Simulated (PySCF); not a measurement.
C4H7FO, SMILES OCC1(F)CC1. Coordinates come from a PBE-D3(BJ)/def2-SVP optimisation. One conformer was computed; it need not be the lowest.

Q: Give the equilibrium geometry at PBE-D3(BJ)/def2-SVP (PySCF confirms it by a frequency run) as Cartesian coordinates in Å. (Estimate from the structure and the level; the computed values follow.)

A: One answer among several that fit: 
```xyz
13

O      1.8880     0.7910    -0.4746
C      1.0257    -0.3109    -0.6645
C     -0.3173    -0.0999    -0.0120
F     -0.9387     1.0106    -0.5765
C     -1.2102    -1.2216     0.4192
C     -0.5553    -0.3095     1.4511
H      1.3849     1.5729    -0.7725
H      0.8555    -0.5361    -1.7480
H      1.5142    -1.2017    -0.2186
H     -2.2870    -1.0813     0.2389
H     -0.8515    -2.2573     0.3068
H      0.2749    -0.6937     2.0640
H     -1.2044     0.4244     1.9525
```
